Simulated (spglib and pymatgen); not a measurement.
Space group I4/mmm (No. 139); a = b = 3.7828 Å, c = 10.3229 Å, α = β = γ = 90.00°

```tsv
atom	site	symmetry	x	y	z
Ce	2a	4/mmm	0.0000	0.0000	0.0000
Fe	4d	-4m2	0.0000	0.5000	0.2500
P	4e	4mm	0.0000	0.0000	0.3544
```

Q: How many optical modes are there at Γ, of which symmetry, and which show in IR and Raman spectra?

A: Point group 4/mmm, 5 atoms in the primitive cell, 15 modes. Γ = A1g + B1g + 2Eg + 3A2u + 3Eu. Acoustic: A2u + Eu. IR active: 2A2u + 2Eu. Raman active: A1g + B1g + 2Eg. Silent: none. (Labels as in phonopy's character tables, standard setting.)

Structure: Materials Project mp-6957, relaxed with DFT. Worked out with spglib and pymatgen to 0.01 Å.
